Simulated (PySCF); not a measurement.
Gas-phase reaction: 2 GeI2 + 4 F → GeF4 + GeI4

Energies from PySCF, thermal terms from the rigid-rotor harmonic-oscillator model, ideal gas at 1 bar. † marks an energy on the PBE0/def2-TZVP geometry and frequencies; other levels use their own. Open shells (unrestricted): F (multiplicity 2); the rest are closed-shell singlets. Spin-orbit splitting is ignored; it lowers the true energy and changes the entropy of F. I: scalar-relativistic def2 core potential, no spin-orbit coupling. Ge: all electrons, no relativistic terms.

PBE/def2-SVP gives ΔH°(298 K) = -1696 kJ.

Q: What do PBE/def2-TZVP†, LDA/def2-TZVP†, r2SCAN/def2-TZVP† give?

A: PBE/def2-TZVP†: -1687 kJ; LDA/def2-TZVP†: -2009 kJ; r2SCAN/def2-TZVP†: -1692 kJ. For scale, ΔH°(298 K) is -1696 kJ at this level, -1687 kJ at ωB97M-V/def2-TZVP†, and runs from -2009 to -1189 kJ over the 17 levels computed († marks an energy on the PBE0/def2-TZVP geometry).
